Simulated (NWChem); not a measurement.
```tsv
	SMILES	formula	geometry optimised at
A	[O]([Mg][F])[SiH3]	MgSiH3OF	B3LYP/6-31G* (spherical d)
B	CC1CC1	C4H8	PBE-D3(BJ)/def2-SVP
C	F/C(=C/Cl)C	C3H4ClF	B3LYP/6-31G* (spherical d)
D	[AlH2][PH2]	AlPH4	PBE0/def2-SVP
```

**Question.** Rank by lowest singlet excitation energy, lowest first, as NWChem gives it at B3LYP/6-31+G*, TDA. Flexible species stand in one conformer each, which need not be the lowest.

**Answer.** D (4.34 eV), A (5.05 eV), C (5.83 eV), B (6.98 eV)
